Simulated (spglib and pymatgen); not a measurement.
```cif
data_Ho2O12Sb2Sr4
_chemical_formula_sum 'Sr4 Ho2 Sb2 O12'
_space_group_name_H-M_alt 'P21/c'
_space_group_IT_number 14
_space_group_name_Hall '-P 2ybc'
_cell_length_a 5.85920
_cell_length_b 5.90807
_cell_length_c 10.15174
_cell_angle_alpha 90.000
_cell_angle_beta 125.060
_cell_angle_gamma 90.000
loop_
_space_group_symop_operation_xyz
  'x, y, z'
  '-x, -y, -z'
  '-x, y+1/2, -z+1/2'
  'x, -y+1/2, z+1/2'
loop_
_atom_site_label
_atom_site_type_symbol
_atom_site_symmetry_multiplicity
_atom_site_Wyckoff_symbol
_atom_site_fract_x
_atom_site_fract_y
_atom_site_fract_z
_atom_site_occupancy
Sr1 Sr 4 e 0.24243 0.03115 0.24964 1
Ho1 Ho 2 b 0.50000 0.50000 0.50000 1
Sb1 Sb 2 c 0.00000 0.00000 0.50000 1
O1 O 4 e 0.31129 0.48018 0.23642 1
O2 O 4 e 0.15891 0.27330 0.45941 1
O3 O 4 e 0.76685 0.29761 0.03868 1
```

**Question.** List the strongest reflections for Cu Kα radiation (λ = 1.54184 Å).

**Answer.** Simulated powder pattern, Cu Kα, λ = 1.54184 Å (kinematic, ideal powder, no thermal factors, no anomalous dispersion; the 30 strongest lines at most, above 1 %, up to 2θ = 90°):

| 2θ (°) | I/Imax (%) | hkl |
|---|---|---|
| 21.36 | 26 | (-1 1 1) |
| 21.39 | 12 | (002) |
| 30.26 | 49 | (020) |
| 30.37 | 100 | (111) |
| 30.44 | 100 | (-1 1 3) |
| 30.51 | 48 | (-2 0 2) |
| 43.51 | 55 | (-2 2 2) |
| 43.57 | 28 | (004) |
| 53.82 | 18 | (131) |
| 53.86 | 20 | (-1 3 3) |
| 53.96 | 22 | (024) |
| 54.03 | 12 | (202) |
| 54.09 | 22 | (-3 1 1) |
| 54.21 | 10 | (-2 0 6) |
| 54.23 | 23 | (-3 1 5) |
| 62.93 | 7.4 | (040) |
| 63.18 | 16 | (222) |
| 63.35 | 16 | (-2 2 6) |
| 63.51 | 7.7 | (-4 0 4) |
| 71.54 | 7.4 | (-2 4 2) |
| 71.70 | 8.0 | (-3 3 1) |
| 71.78 | 8.9 | (115) |
| 71.82 | 7.9 | (-3 3 5) |
| 71.90 | 9.0 | (-1 1 7) |
| 71.95 | 7.9 | (-4 2 4) |
| 79.65 | 6.9 | (044) |
| 87.88 | 5.5 | (420) |
| 88.10 | 6.0 | (-5 1 3) |
| 88.18 | 11 | (-3 1 9)+(-4 2 8) |
| 88.29 | 6.0 | (-5 1 7) |

The structure is the DFT-relaxed one (GGA, GGA+U or r2SCAN) of Materials Project entry mp-558039. (spglib and pymatgen; tolerance 0.01 Å.)
